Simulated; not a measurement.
# Lattice dynamics of (KCl)2(SrS)2 [001] superlattice, started as rocksalt type

Wanted: phonon frequencies of (KCl)2(SrS)2 [001] superlattice, started as rocksalt type and what follows from them.

Program: an electronic-structure code. Level of theory: DFT PBE, scalar-relativistic, plane waves, PAW. Results are calculated unless marked as measured.

The structure was built from a prototype and need not be the compound's stable phase.

### 1. The starting structure

It takes space group P4/nmm (No. 129, tetragonal). The conventional cell has a = 4.352 Å, b = 4.352 Å, c = 12.310 Å, α = 90.00°, β = 90.00°, γ = 90.00°. Nearest to Cl lie 5 K at 3.08 Å and 1 Sr at 3.08 Å. Nearest to K lie 5 Cl at 3.08 Å and 1 S at 3.08 Å. Nearest to S lie 5 Sr at 3.08 Å and 1 K at 3.08 Å. Sr has 5 S at 3.08 Å and 1 Cl at 3.08 Å nearest. Farther neighbours and most contacts between anions are not listed.

Structure file:

```cif
data_structure
_symmetry_space_group_name_H-M 'P 1'
_symmetry_Int_Tables_number 1
_cell_length_a 4.3522
_cell_length_b 4.3522
_cell_length_c 12.3100
_cell_angle_alpha 90.000
_cell_angle_beta 90.000
_cell_angle_gamma 90.000
_cell_volume 233.18
loop_
_atom_site_label
_atom_site_type_symbol
_atom_site_fract_x
_atom_site_fract_y
_atom_site_fract_z
_atom_site_occupancy
Cl1 Cl 0.50000 0.50000 0.00000 1
Cl2 Cl 0.00000 0.00000 0.25000 1
K3 K 0.00000 0.00000 0.00000 1
K4 K 0.50000 0.50000 0.25000 1
S5 S 0.50000 0.50000 0.50000 1
S6 S 0.00000 0.00000 0.75000 1
Sr7 Sr 0.00000 0.00000 0.50000 1
Sr8 Sr 0.50000 0.50000 0.75000 1
```

### 2. Bringing the structure to rest

The cell and atoms are relaxed, since residual forces and stress would shift the frequencies.

input.yaml

```yaml
crystal:
  lattice:
    - [3.0775, 3.0775, 0.0]
    - [-3.0775, 3.0775, 0.0]
    - [0.0, 0.0, 12.31]
  atoms:
    - { symbol: Cl, position: [0.5, 0.5, 0.0] }
    - { symbol: Cl, position: [0.0, 0.0, 0.25] }
    - { symbol: K, position: [0.0, 0.0, 0.0] }
    - { symbol: K, position: [0.5, 0.5, 0.25] }
    - { symbol: S, position: [0.5, 0.5, 0.5] }
    - { symbol: S, position: [0.0, 0.0, 0.75] }
    - { symbol: Sr, position: [0.0, 0.0, 0.5] }
    - { symbol: Sr, position: [0.5, 0.5, 0.75] }
kpoints:
  mp_grid: { grid: [6, 6, 2] }
hamiltonian:
  xc: pbe
scf:
  occupations: { method: gaussian, width: 0.02 }
output:
  forces: true
  stress: true
  eigenvalues: true
relax:
  adjacent_minimum: "off"
  f_tol: 0.005
  max_steps: 80
  cell: { stress_tol: 0.05 }
```

Run with:

```sh
dft run input.yaml --threads 8 --pin off --max-ram 14336MiB --backend cpu --events-out ev --progress --plain --runs-dir out
```

Numbers of over 12 decimals in the logs are rounded to 6 here.

The program printed:

```text
Engine: dft, aarch64-unknown-linux-gnu
Pseudopotentials: kind: paw
Pseudopotential: Cl, paw, valence charge 7, recommended cutoff 420 eV (normal), Cl.paw
Pseudopotential: K, paw, valence charge 9, recommended cutoff 420 eV (normal), K.paw
Pseudopotential: S, paw, valence charge 6, recommended cutoff 420 eV (normal), S.paw
Pseudopotential: Sr, paw, valence charge 10, recommended cutoff 420 eV (normal), Sr.paw
Functional definition: PBE
  parameter kappa = 0.804
  parameter beta = 0.066725
  exchange = pbe_x(kappa = kappa, mu = beta*pi^2/3)
  correlation = pbe_c(beta = beta)
Crystal: 8 atoms, lattice volume = 233.176 Å³
Basis set: ecut = 420 eV, 4513 PW (Γ), exchange–correlation on 60×60×180 points (8 copies of the dense FFT grid, shifted against one another)
Bands: 40, of which v1, the nominal top of the filled ones, is band 32 counted from 1 (31 counted from 0)
Symmetry: 16 space group operations
Space group: P4/nmm (ITA 129), of the structure as read, at distance tolerance 6.2e-5 Å
k-points: 20 of 72
Non-local potential: Cl, projectors of the file, l = 0: 2, l = 1: 2, l = 2: 2
Non-local potential: K, projectors of the file, l = 0: 3, l = 1: 2, l = 2: 2
Non-local potential: S, projectors of the file, l = 0: 2, l = 1: 2, l = 2: 2
Non-local potential: Sr, projectors of the file, l = 0: 3, l = 1: 2, l = 2: 2
PAW form: soft (Blöchl's): semilocal exchange-correlation on the pseudo side does not see the compensation charge
PAW one-centre angular grid: Cl, 110 points (default); XC on 64 Gauss nodes
PAW one-centre angular grid: K, 110 points (default); XC on 64 Gauss nodes
PAW one-centre angular grid: S, 110 points (default); XC on 64 Gauss nodes
PAW one-centre angular grid: Sr, 110 points (default); XC on 64 Gauss nodes
Initial density: superposition of atomic densities (neutral atoms: chi_scale 0, normalization atom), corrected by the library's trained network
Initial wavefunctions: pseudopotential atomic-orbital guess
Functional: x = pbe(κ = 0.804, μ = 0.219515), c = pbe(β = 0.066725)
SCF iter   1: F=—  HF=-14143.286449 eV  |F-HF|=—  |Δ(HF+E_count)|=         —  Δρ=5.08e-4  dr2=1.42e-3  ethr=1.77e-3  ⟨swp⟩=12.9  Hψ=4752  notcnv=0  defer=1
preconditioner: auto → Resta (q_TF=auto, 2.199 Å⁻¹)  ε∞=2.7  [insulator: Δε(μ)=2.911 eV  Ē_g=13.803 eV  σ=0.020 eV  W_gap=1.00  n_scr=48 (ndim 8)  ℏωp=18.2 eV  f_vac=0.027  D(μ)=0.00/eV (n_scr^D=0)  ε∞_Penn≈2.7]
SCF iter   2: F=—  HF=-14143.285991 eV  |F-HF|=—  |Δ(HF+E_count)|=   4.58e-4  Δρ=2.53e-4  dr2=3.67e-4  ethr=2.21e-6  ⟨swp⟩=3.0  Hψ=1897  notcnv=0  defer=51
SCF iter   3: F=—  HF=-14143.285998 eV  |F-HF|=—  |Δ(HF+E_count)|=   6.44e-6  Δρ=1.04e-4  dr2=3.78e-5  ethr=5.74e-7  ⟨swp⟩=2.3  Hψ=1209  notcnv=0  defer=51
SCF iter   4: F=—  HF=-14143.286063 eV  |F-HF|=—  |Δ(HF+E_count)|=   6.49e-5  Δρ=3.98e-5  dr2=6.80e-6  ethr=5.90e-8  ⟨swp⟩=2.0  Hψ=1006  notcnv=0  defer=51
SCF iter   5: F=—  HF=-14143.286066 eV  |F-HF|=—  |Δ(HF+E_count)|=   2.79e-6  Δρ=1.10e-5  dr2=3.74e-7  ethr=1.06e-8  ⟨swp⟩=2.0  Hψ=1018  notcnv=0  defer=51
SCF iter   6: F=-14143.286066 eV  HF=-14143.286066 eV  |F-HF|=9.33e-10  |Δ(HF+E_count)|=   3.06e-7  Δρ=3.92e-6  dr2=4.84e-8  ethr=1.56e-10  ⟨swp⟩=11.7  Hψ=4355  notcnv=0
SCF 1 converged in 6 iterations: F = -14143.286066 eV  dr2 = 4.84e-8
  greatest PAW one-centre occupation: 0.988 electrons in one spin orbital (limit 2), on the K atom at site 3 (counted from 0), in its partial waves of l = 0
relax step   1: F+E_penalty+E_count = -14143.28606586 eV  Δ(F+E_penalty+E_count) = +0.000e0 eV  max|allowed force component| = 2.873e-1 eV/Å  Δτ_max = 0.0000 Å  P = +0.046 GPa  Ω = 233.176 Å³  (6 SCF iters, dr2 threshold 1.00e-7 eV, accepted)
Crystal: 8 atoms, lattice volume = 233.529 Å³
Basis set: ecut = 420 eV, 4537 PW (Γ), exchange–correlation on 60×60×180 points (8 copies of the dense FFT grid, shifted against one another)
Initial density: handed on by an earlier stage of this run
Initial wavefunctions: those handed on with the density
iter 1 solved again at ethr=4.89e-4 eV; its pass at ethr=3.10e-3 eV (dr2=3.13e-1 eV) is discarded
SCF iter   1: F=—  HF=-14143.419444 eV  |F-HF|=—  |Δ(HF+E_count)|=         —  Δρ=6.86e-3  dr2=3.30e-1  ethr=4.89e-4  ⟨swp⟩=1.6  Hψ=4778  notcnv=0
preconditioner: auto → Resta (q_TF=auto, 2.199 Å⁻¹)  ε∞=2.7  [insulator: Δε(μ)=2.829 eV  Ē_g=13.806 eV  σ=0.020 eV  W_gap=1.00  n_scr=48 (ndim 8)  ℏωp=18.2 eV  f_vac=0.037  D(μ)=0.00/eV (n_scr^D=0)  ε∞_Penn≈2.7]
SCF iter   2: F=—  HF=-14143.333914 eV  |F-HF|=—  |Δ(HF+E_count)|=   8.55e-2  Δρ=2.45e-3  dr2=2.06e-2  ethr=4.89e-4  ⟨swp⟩=3.1  Hψ=1647  notcnv=0
SCF iter   3: F=—  HF=-14143.329786 eV  |F-HF|=—  |Δ(HF+E_count)|=   4.13e-3  Δρ=9.09e-4  dr2=1.52e-3  ethr=3.21e-5  ⟨swp⟩=3.2  Hψ=1679  notcnv=0
SCF iter   4: F=—  HF=-14143.329832 eV  |F-HF|=—  |Δ(HF+E_count)|=   4.56e-5  Δρ=1.49e-4  dr2=8.55e-5  ethr=2.38e-6  ⟨swp⟩=2.1  Hψ=1135  notcnv=0
SCF iter   5: F=—  HF=-14143.329910 eV  |F-HF|=—  |Δ(HF+E_count)|=   7.84e-5  Δρ=4.60e-5  dr2=8.52e-6  ethr=1.34e-7  ⟨swp⟩=2.0  Hψ=1076  notcnv=0
SCF iter   6: F=-14143.329915 eV  HF=-14143.329915 eV  |F-HF|=7.63e-9  |Δ(HF+E_count)|=   5.14e-6  Δρ=1.49e-5  dr2=6.61e-7  ethr=1.25e-9  ⟨swp⟩=7.2  Hψ=4651  notcnv=0
the search or the solves at the SCF's close seem to have found levels that the self-consistency loop had missed (the run counts 1). By its estimate they hold under 1e-12 electrons; where the run keeps them, the occupations were computed again with them
SCF 2 converged in 6 iterations: F = -14143.329915 eV  dr2 = 6.61e-7
relax step   2: F+E_penalty+E_count = -14143.32991518 eV  Δ(F+E_penalty+E_count) = -4.385e-2 eV  max|allowed force component| = 2.400e-1 eV/Å  Δτ_max = 0.1236 Å  P = +0.381 GPa  Ω = 233.529 Å³  energy of the carried Pulay correction = -4.222e-6 eV  (6 SCF iters, dr2 threshold 8.00e-7 eV, accepted)
Crystal: 8 atoms, lattice volume = 236.048 Å³
Basis set: ecut = 420 eV, 4625 PW (Γ), exchange–correlation on 60×60×180 points (8 copies of the dense FFT grid, shifted against one another)
iter 1 solved again at ethr=8.54e-5 eV; its pass at ethr=3.10e-3 eV (dr2=5.47e-2 eV) is discarded
SCF iter   1: F=—  HF=-14143.359843 eV  |F-HF|=—  |Δ(HF+E_count)|=         —  Δρ=2.94e-3  dr2=5.27e-2  ethr=8.54e-5  ⟨swp⟩=2.9  Hψ=4557  notcnv=0
preconditioner: auto → Resta (q_TF=auto, 2.195 Å⁻¹)  ε∞=2.7  [insulator: Δε(μ)=2.897 eV  Ē_g=13.801 eV  σ=0.020 eV  W_gap=1.00  n_scr=48 (ndim 8)  ℏωp=18.1 eV  f_vac=0.036  D(μ)=0.00/eV (n_scr^D=0)  ε∞_Penn≈2.7]
SCF iter   2: F=—  HF=-14143.345986 eV  |F-HF|=—  |Δ(HF+E_count)|=   1.39e-2  Δρ=9.78e-4  dr2=2.79e-3  ethr=8.24e-5  ⟨swp⟩=3.0  Hψ=1656  notcnv=0
SCF iter   3: F=—  HF=-14143.345466 eV  |F-HF|=—  |Δ(HF+E_count)|=   5.21e-4  Δρ=3.72e-4  dr2=2.47e-4  ethr=4.36e-6  ⟨swp⟩=2.0  Hψ=1403  notcnv=0
SCF iter   4: F=—  HF=-14143.345547 eV  |F-HF|=—  |Δ(HF+E_count)|=   8.15e-5  Δρ=4.54e-5  dr2=7.34e-6  ethr=3.86e-7  ⟨swp⟩=2.0  Hψ=1028  notcnv=0
SCF iter   5: F=—  HF=-14143.345551 eV  |F-HF|=—  |Δ(HF+E_count)|=   3.55e-6  Δρ=1.43e-5  dr2=9.59e-7  ethr=1.25e-9  ⟨swp⟩=10.1  Hψ=4380  notcnv=0
SCF iter   6: F=-14143.345551 eV  HF=-14143.345551 eV  |F-HF|=2.45e-8  |Δ(HF+E_count)|=   4.70e-7  Δρ=3.50e-6  dr2=3.93e-8  ethr=1.25e-9  ⟨swp⟩=6.5  Hψ=3313  notcnv=0
SCF 3 converged in 6 iterations: F = -14143.345551 eV  dr2 = 3.93e-8
relax step   3: F+E_penalty+E_count = -14143.34555150 eV  Δ(F+E_penalty+E_count) = -1.564e-2 eV  max|allowed force component| = 8.681e-2 eV/Å  Δτ_max = 0.0499 Å  P = -0.016 GPa  Ω = 236.048 Å³  energy of the carried Pulay correction = -3.420e-5 eV  (6 SCF iters, dr2 threshold 8.00e-7 eV, accepted)
[...]
relax step   4: F+E_penalty+E_count = -14143.34895670 eV  Δ(F+E_penalty+E_count) = -3.405e-3 eV  max|allowed force component| = 1.069e-2 eV/Å  Δτ_max = 0.0141 Å  P = +0.002 GPa  Ω = 236.102 Å³  energy of the carried Pulay correction = -3.483e-5 eV  (5 SCF iters, dr2 threshold 4.71e-7 eV, accepted)
[...]
relax step   5: F+E_penalty+E_count = -14143.34926548 eV  Δ(F+E_penalty+E_count) = -3.088e-4 eV  max|allowed force component| = 2.255e-3 eV/Å  Δτ_max = 0.0064 Å  P = +0.007 GPa  Ω = 236.276 Å³  energy of the carried Pulay correction = -3.689e-5 eV  (5 SCF iters, dr2 threshold 1.93e-8 eV, accepted)
Initial wavefunctions: pseudopotential atomic-orbital guess (no wavefunctions were taken with the density)
iter 1 solved again at ethr=5.19e-7 eV; its pass at ethr=3.10e-3 eV (dr2=3.32e-4 eV) is discarded
SCF iter   1: F=—  HF=-14143.349237 eV  |F-HF|=—  |Δ(HF+E_count)|=         —  Δρ=9.90e-6  dr2=3.24e-8  ethr=5.19e-7  ⟨swp⟩=3.8  Hψ=7017  notcnv=0
eigensolver tolerance schedule: the retry pair's looser diagonalisation over-reported the residual by 10247.07 of it (diagonalisation noise at an unbounded share of the residual, at the tolerance the schedule requests for it); recorded, not acted on — ethr = c·dr2/N_el stays at c = 1.0e-1
preconditioner: auto → Resta (q_TF=auto, 2.195 Å⁻¹)  ε∞=2.7  [insulator: Δε(μ)=2.893 eV  Ē_g=13.791 eV  σ=0.020 eV  W_gap=1.00  n_scr=48 (ndim 8)  ℏωp=18.1 eV  f_vac=0.037  D(μ)=0.00/eV (n_scr^D=0)  ε∞_Penn≈2.7]
SCF iter   2: F=—  HF=-14143.349303 eV  |F-HF|=—  |Δ(HF+E_count)|=   6.62e-5  Δρ=5.29e-6  dr2=1.19e-8  ethr=5.07e-11  ⟨swp⟩=4.0  Hψ=2331  notcnv=0
SCF iter   3: F=—  HF=-14143.349304 eV  |F-HF|=—  |Δ(HF+E_count)|=   8.61e-7  Δρ=1.78e-6  dr2=1.93e-9  ethr=1.86e-11  ⟨swp⟩=2.0  Hψ=1180  notcnv=0
SCF iter   4: F=—  HF=-14143.349304 eV  |F-HF|=—  |Δ(HF+E_count)|=   1.01e-7  Δρ=2.53e-7  dr2=1.73e-10  ethr=3.01e-12  ⟨swp⟩=2.0  Hψ=1360  notcnv=0
SCF iter   5: F=-14143.349304 eV  HF=-14143.349304 eV  |F-HF|=1.69e-10  |Δ(HF+E_count)|=  1.42e-10  Δρ=1.43e-7  dr2=3.62e-11  ethr=1.00e-12  ⟨swp⟩=6.3  Hψ=3174  notcnv=0
SCF 6 converged in 5 iterations: F = -14143.349304 eV  dr2 = 3.62e-11
relax step   6: F+E_penalty+E_count = -14143.34930441 eV  Δ(F+E_penalty+E_count) = -3.893e-5 eV  max|allowed force component| = 2.247e-3 eV/Å  Δτ_max = 0.0000 Å  P = +0.007 GPa  Ω = 236.276 Å³  stress off target by 4.00e-2 GPa  SCF on the basis re-selected at this cell (its energy is not comparable with the rows above)  (5 SCF iters)
basis re-selected at this cell: Δ(F+E_penalty+E_count) = -3.893e-5 eV, ΔP = +0.000 GPa vs the last step (what re-selecting the basis moved, of the pressure what is left beyond the Pulay correction that the steps carried, after the strain that the cell walked since its last selection, with what the two solves' SCF thresholds leave and, on support functions, any second-order correction that the steps lacked; it is no m [...]
SCF converged after 5 iterations
Free energy (F): -14143.349304 eV
Harris-Foulkes:  -14143.349304 eV  (|F-HF|=1.69e-10)
Internal energy: -14143.349304 eV  (E = F + TS)
E sigma→0 (E₀):  -14143.349304 eV
Fermi energy:    5.665413 eV
--- Per-component energies (eV) ---
  E_band       = -464.039282
  E_kinetic    = 1537.200205
  E_local      = -3209.733712  (includes V_loc(G=0)·N_el)
  E_nonlocal   = 542.370243
  E_hartree    = 943.357091
  E_xc         = -1029.374011
  E_vxc        = -1077.785296  (∫ρ·V_xc dr)
  E_paw        = -9472.296894  (= ΣΔE_a)
  E_vpaw       = -142.805158  (= ΣTr[D̂ρ^β])
  E_aug_tail   = 0.000174  (compensation charges beyond the density's cutoff)
  E_ewald      = -3454.872401
  E_smearing   = -0.000000  (= −TS)
  E_closure    = 0.000000  (closes the sum)
  Σ components = -14143.349304   (vs F -14143.349304, Δ=0.00e0)
--- Forces (eV/Å), atoms counted from 1 ---
  atom   1  Cl    -0.00000000    -0.00000000    -0.00208729
  atom   2  Cl    -0.00000000    -0.00000000     0.00208729
  atom   3  K      0.00000000     0.00000000     0.00066602
  atom   4  K      0.00000000     0.00000000    -0.00066602
  atom   5  S      0.00000000     0.00000000     0.00224715
  atom   6  S      0.00000000     0.00000000    -0.00224715
  atom   7  Sr    -0.00000000     0.00000000    -0.00054985
  atom   8  Sr    -0.00000000     0.00000000     0.00054985
  max |Σ_I F_I| component: 4.34e-19 eV/Å
--- Stress (GPa, compression-positive) ---
       -0.009867      -0.000000       0.000000
        0.000000      -0.009867       0.000000
        0.000000       0.000000       0.039986
  P = ⅓ Tr σ = 0.0068 GPa (0.068 kbar)
--- Band table (eV; the first three rows and the last of 20) ---
  k-point 0: bands = [... 28 lower, 3.9686, 3.9686, 4.2189, 4.2189, 7.1118, 7.4249, 8.0428, 8.7714, ... 4 higher]
  k-point 1: bands = [... 28 lower, 3.9698, 3.9698, 4.2165, 4.2165, 7.1199, 7.9782, 7.9901, 8.0548, ... 4 higher]
  k-point 2: bands = [... 28 lower, 3.7201, 3.8059, 3.8422, 3.9978, 7.6683, 7.9036, 8.4799, 9.0046, ... 4 higher]
  k-point 19: bands = [... 28 lower, 3.6100, 3.6100, 3.6560, 3.6560, 7.5912, 7.5912, 8.7247, 8.7247, ... 4 higher]
--- Relaxed structure (5 steps of the walk, 5 accepted, 1 SCFs on fresh bases) ---
  F+E_penalty+E_count = -14143.34930441 eV   max|allowed force component| = 2.247e-3 eV/Å   (the final SCF, on the basis selected at the relaxed cell)
  cell:  # Å, volume = 236.2757 Å³
    - [3.071557, 3.071557, 0.0]
    - [-3.071557, 3.071557, 0.0]
    - [0.0, 0.0, 12.521950]
  atoms:
    - { symbol: Cl, position: [0.5, 0.5, -0.0076012] }
    - { symbol: Cl, position: [0, 0, 0.257601] }
    - { symbol: K, position: [0, 0, -0.00381985] }
    - { symbol: K, position: [0.5, 0.5, 0.253820] }
    - { symbol: S, position: [0.5, 0.5, 0.505696] }
    - { symbol: S, position: [0, 0, 0.744304] }
    - { symbol: Sr, position: [0, 0, 0.507224] }
    - { symbol: Sr, position: [0.5, 0.5, 0.742776] }
```

Run time: 8.8 s. Hardware: 8 threads of Arm Neoverse V2, shared host; peak memory 0.84 GiB.

Step by step:

```tsv
step	energy less that of the first step (eV)	largest force component (eV/Å)	pressure (GPa)	volume (Å³)
1	0.0000	0.2873	0.05	233.18
2	-0.0438	0.2400	0.38	233.53
3	-0.0595	0.0868	-0.02	236.05
4	-0.0629	0.0107	0.00	236.10
5	-0.0632	0.0023	0.01	236.28
6*	-0.0632	0.0022	0.01	236.28
```

Relaxation steps marked * repeat the geometry before them on a plane-wave basis chosen anew for their cell, so energy and pressure can jump there.

Forces are held to the 16 operations that the run works with; a distortion that breaks them can't arise in this run.

```tsv
conventional cell, symmetrised	before	after	change
a (Å)	4.352	4.344	-0.2 %
b (Å)	4.352	4.344	-0.2 %
c (Å)	12.310	12.522	+1.7 %
volume (Å³/atom)	29.15	29.53	+1.3 %
```

The atoms that moved most (Å, as changes of fractional coordinates times the final cell):

```tsv
atom	dx	dy	dz	length
Cl2	0.000	0.000	0.095	0.095
Cl1	0.000	0.000	-0.095	0.095
Sr8	0.000	0.000	-0.090	0.090
Sr7	0.000	0.000	0.090	0.090
S6	0.000	0.000	-0.071	0.071
S5	0.000	0.000	0.071	0.071
K4	0.000	0.000	0.048	0.048
K3	0.000	0.000	-0.048	0.048
```

Numbers from this step:

```
pressure           : 0.006751 GPa
gap on the k-mesh  : 2.893 eV
volume per atom    : 29.53 Å³
direct gap on mesh : 2.893 eV
```

In this step the volume went from 29.15 to 29.53 Å³/atom.

### 3. Relaxing to small forces for the phonons

Phonons need a cell at rest on their own settings, so the relaxation is repeated with tight tolerances on forces and stress on the k mesh and occupations of the first response run.

input.yaml

```yaml
crystal:
  lattice:
    - [3.0715568801, 3.0715568801, 0.0]
    - [-3.0715568801, 3.0715568801, 0.0]
    - [0.0, 0.0, 12.5219496284]
  atoms:
    - { symbol: Cl, position: [0.5, 0.5, -0.0076011985] }
    - { symbol: Cl, position: [0.0, 0.0, 0.2576011985] }
    - { symbol: K, position: [0.0, 0.0, -0.0038198456] }
    - { symbol: K, position: [0.5, 0.5, 0.2538198456] }
    - { symbol: S, position: [0.5, 0.5, 0.505695615] }
    - { symbol: S, position: [0.0, 0.0, 0.744304385] }
    - { symbol: Sr, position: [0.0, 0.0, 0.5072244621] }
    - { symbol: Sr, position: [0.5, 0.5, 0.7427755379] }
kpoints:
  mp_grid: { grid: [8, 8, 2] }
hamiltonian:
  xc: pbe
scf:
  occupations: { method: fixed }
output:
  forces: true
  stress: true
  eigenvalues: true
relax:
  adjacent_minimum: "off"
  f_tol: 0.001
  max_steps: 60
  cell: { stress_tol: 0.01 }
```

The program printed:

```text
[...]
Crystal: 8 atoms, lattice volume = 236.276 Å³
Basis set: ecut = 420 eV, 4617 PW (Γ), exchange–correlation on 60×60×180 points (8 copies of the dense FFT grid, shifted against one another)
Bands: 40, of which v1, the nominal top of the filled ones, is band 32 counted from 1 (31 counted from 0)
Symmetry: 16 space group operations
[...]
k-points: 30 of 128
[...]
- [3.070889, 3.070889, 0.0]
    - [-3.070889, 3.070889, 0.0]
    - [0.0, 0.0, 12.533889]
  atoms:
    - { symbol: Cl, position: [0.5, 0.5, -0.00775128] }
    - { symbol: Cl, position: [0, 0, 0.257751] }
    - { symbol: K, position: [0, 0, -0.00392789] }
    - { symbol: K, position: [0.5, 0.5, 0.253928] }
    - { symbol: S, position: [0.5, 0.5, 0.505793] }
    - { symbol: S, position: [0, 0, 0.744207] }
    - { symbol: Sr, position: [0, 0, 0.507287] }
    - { symbol: Sr, position: [0.5, 0.5, 0.742713] }
[key lines of the parts left out:]
SCF converged after 6 iterations
Free energy (F): -14143.349525 eV
Fermi energy:    4.215941 eV
P = ⅓ Tr σ = -0.0002 GPa (-0.002 kbar)
```

The job ended after 9.8 s (8 threads; peak memory 0.9 GiB).

Little changed from the start: no atom moved by 0.005 Å and no cell edge by 0.1 %.

Numbers from this step:

```yaml
pressure: -2.03e-4 GPa
gap_on_the_k_mesh: 2.892 eV
volume_per_atom: 29.55 Å³
direct_gap_on_mesh: 2.892 eV
```

The largest force component left is 0.21 meV/Å and the pressure is 0.000 GPa, within the tolerances set. The cell now holds 29.55 Å³/atom.

(Part 1 of 2 ends here.)

[Logs are printed without paths, hosts, clocks, repeated set-up lines and the standing remarks that a program may print on its own settings, such as how far it seeks lower states.]

[Hosts, paths, dates, database ids (printed as entryN), source tags and the programs' standing remarks are cut or masked in the printed files.]
